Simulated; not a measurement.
**Worked example: self-consistent single point of YSb (Fm-3m, 2 atoms in the cell) in the unnamed code**

Method of the run: PBEsol, default PAW files made with PBE (plane waves; the unnamed code).

The input file:

Input for a build of the unnamed code from before 0.2:
```yaml
# YSb
crystal:
  lattice:
    - [0.000000, 3.105790, 3.105790]
    - [3.105790, 0.000000, 3.105790]
    - [3.105790, 3.105790, 0.000000]
  atoms:
    - { symbol: Y, position: [0.500000, 0.500000, 0.500000] }
    - { symbol: Sb, position: [0.000000, 0.000000, 0.000000] }
kpoints:
  mp_grid:
    grid: [6, 6, 6]
hamiltonian:
  xc: pbesol
  pseudopotentials:
    kind: paw
scf:
  occupations:
    method: fermi_dirac
    width: 0.136
output:
  forces: true
  eigenvalues: true
  stress: true
```

Output (repeated stretches shortened):

```
WARN basis.ecutwfc = 420 eV, the default
WARN dft: RAYON_NUM_THREADS=1 ignored (pool sized by the plan → 1); use --threads N
scf.n_bands auto-derived: 18 (N_el = 26.0; filled up to band 13; 17 by the electrons, moments and atoms)
Pseudopotentials: kind: paw
Pseudopotential: Y, paw, valence charge 11
Pseudopotential: Sb, paw, valence charge 15
Crystal: 2 atoms, lattice volume = 59.916 Å³
Basis set: ecut = 420 eV, 1211 PW (Γ), exchange–correlation on 60×60×60 points (8 copies of the dense FFT grid, shifted against one another)
Bands: 18, of which v1, the nominal top of the filled ones, is band 13 counted from 1 (12 counted from 0)
Symmetry: 48 space group operations
Space group: Fm-3m (ITA 225), of the structure as read, at distance tolerance 3.9e-5 Å
k-points: 16 of 216
PAW frozen core: Y, regenerated for the run's functional, and the local potential with it
PAW frozen core: Sb, regenerated for the run's functional, and the local potential with it
Initial density: superposition of atomic densities (neutral atoms: chi_scale 0, normalization atom), corrected by the library's trained network
Initial wavefunctions: pseudopotential atomic-orbital guess
Eigensolver: davidson
Functional: x = pbesol(κ = 0.804, μ = 0.12345679012345678), c = pbesol(β = 0.046)
SCF iter   1: F=—  HF=-10205.563323 eV  |F-HF|=—  |Δ(HF+E_count)|=         —  Δρ=2.20e-3  dr2=2.01e-3  ethr=1.77e-3  ⟨swp⟩=5.8  Hψ=1400  notcnv=0
all-band conjugate gradients solve this SCF's bands
preconditioner: auto → none
SCF iter   2: F=—  HF=-10205.561404 eV  |F-HF|=—  |Δ(HF+E_count)|=   1.92e-3  Δρ=1.05e-3  dr2=3.01e-4  ethr=7.73e-6  ⟨swp⟩=2.1  Hψ=537  notcnv=0
SCF iter   3: F=—  HF=-10205.561448 eV  |F-HF|=—  |Δ(HF+E_count)|=   4.35e-5  Δρ=3.04e-4  dr2=9.37e-5  ethr=1.16e-6  ⟨swp⟩=2.0  Hψ=477  notcnv=0
SCF iter   4: F=—  HF=-10205.561419 eV  |F-HF|=—  |Δ(HF+E_count)|=   2.93e-5  Δρ=1.34e-4  dr2=5.76e-6  ethr=3.60e-7  ⟨swp⟩=2.5  Hψ=488  notcnv=0
SCF iter   5: F=—  HF=-10205.561421 eV  |F-HF|=—  |Δ(HF+E_count)|=   1.99e-6  Δρ=3.96e-5  dr2=4.64e-7  ethr=2.22e-8  ⟨swp⟩=2.4  Hψ=475  notcnv=0
SCF iter   6: F=-10205.561421 eV  HF=-10205.561421 eV  |F-HF|=2.34e-9  |Δ(HF+E_count)|=   1.64e-8  Δρ=4.71e-6  dr2=5.85e-9  ethr=3.85e-10  ⟨swp⟩=6.0  Hψ=1173  notcnv=0
SCF 1 converged in 6 iterations: F = -10205.561421 eV  dr2 = 5.85e-9
SCF converged after 6 iterations
Free energy (F): -10205.561421 eV
Harris-Foulkes:  -10205.561421 eV  (|F-HF|=2.34e-9)
Internal energy: -10205.539171 eV  (E = F + TS)
E sigma→0 (E₀):  -10205.550296 eV
Entropy (-TS):   -0.022249 eV (-11.125 meV/atom)
Fermi energy:    9.674623 eV
--- Per-component energies (eV) ---
  E_band       = -277.570818
  E_kinetic    = 512.943122
  E_local      = -2231.042278  (includes V_loc(G=0)·N_el)
  E_nonlocal   = 416.388322
  E_hartree    = 935.827095
  E_xc         = -309.855938
  E_vxc        = -295.753473  (∫ρ·V_xc dr)
  E_paw        = -7274.707664  (= ΣΔE_a)
  E_vpaw       = -551.763576  (= ΣTr[D̂ρ^β])
  E_aug_tail   = 0.000001  (compensation charges beyond the density's cutoff)
  E_ewald      = -2255.572461
  E_core_change = 0.480630  (= ΣΔE_core)
  E_smearing   = -0.022249  (= −TS)
  E_closure    = -0.000000  (closes the sum)
  Σ components = -10205.561421   (vs F -10205.561421, Δ=0.00e0)
--- Forces (eV/Å), atoms counted from 1 ---
  atom   1  Y      0.00000000    -0.00000000     0.00000000
  atom   2  Sb    -0.00000000     0.00000000    -0.00000000
  max |Σ_I F_I| component: 3.28e-29 eV/Å
--- Stress (GPa, compression-positive) ---
       -2.746384       0.000000       0.000000
        0.000000      -2.746384       0.000000
        0.000000       0.000000      -2.746384
  P = ⅓ Tr σ = -2.7464 GPa (-27.464 kbar)
  The stress holds the Pulay correction. Without it, at fixed plane waves, as pw.x and ABINIT print it: P = -2.7636 GPa
--- Band table (eV; the first three rows and the last of 16) ---
  k-point 0: bands = ["-33.0591", "-18.1700", "-18.1700", "-18.1377", "-18.1377", "-18.1377", "-13.0410", "-13.0410", "-13.0410", "-0.0731", "10.4713", "10.4713", "10.4713", "10.8364", "10.8364", "10.8364", "11.4400", "11.4400"]
  k-point 1: bands = ["-33.0579", "-18.1716", "-18.1716", "-18.1375", "-18.1370", "-18.1370", "-13.0654", "-13.0390", "-13.0390", "0.2041", "8.5262", "9.2822", "9.2822", "11.2201", "11.2201", "11.3682", "12.9839", "12.9839"]
  k-point 2: bands = ["-33.0556", "-18.1750", "-18.1750", "-18.1372", "-18.1355", "-18.1355", "-13.1134", "-13.0351", "-13.0351", "0.8864", "6.5016", "8.3254", "8.3254", "11.8274", "12.0087", "12.0087", "14.7289", "15.0352"]
  k-point 15: bands = ["-33.0533", "-18.1718", "-18.1678", "-18.1377", "-18.1342", "-18.1323", "-13.1075", "-13.0842", "-13.0673", "1.2142", "7.0782", "7.7879", "7.8235", "11.0927", "12.4448", "12.7858", "13.2654", "13.6101"]
```

The run converged in 6 iterations.

The starting cell comes from a database of computed structures (which also holds hypothetical and non-ambient phases and stackings), without a prior relaxation at this level. Spin-orbit coupling is off. The unnamed code's pressure includes its estimate of the finite-basis (Pulay) stress.
